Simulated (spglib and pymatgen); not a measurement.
Here is the system:

```
CELL_PARAMETERS angstrom
     10.98061     0.00000     0.00000
     -5.49030     9.50949     0.00000
      0.00000     0.00000     3.93970
ATOMIC_POSITIONS crystal
  Tm 0.33333 0.66667 0.75000
  Tm 0.66667 0.33333 0.25000
  I  0.21322 0.42645 0.25000
  I  0.78678 0.57355 0.75000
  I  0.78678 0.21322 0.75000
  I  0.21322 0.78678 0.25000
  I  0.57355 0.78678 0.25000
  I  0.42645 0.21322 0.75000
```

Task: Determine the space group and list the independent atoms.

Result: Hexagonal, point group 6/mmm, Pearson symbol hP8; the primitive cell holds 8 atoms. Sites, in one of the equivalent choices of origin:

Space group P6₃/mmc (No. 194); a = b = 10.981 Å, c = 3.940 Å, α = β = 90.00°, γ = 120.00°

```json
[
 {"atom": "Tm", "site": "2d", "symmetry": "-6m2", "x": "0.6667", "y": "0.3333", "z": "0.2500"},
 {"atom": "I", "site": "6h", "symmetry": "mm2", "x": "0.2132", "y": "0.4264", "z": "0.2500"}
]
```

The structure is the DFT-relaxed one (GGA, GGA+U or r2SCAN) of Materials Project entry mp-865353. (spglib and pymatgen; tolerance 0.01 Å.)
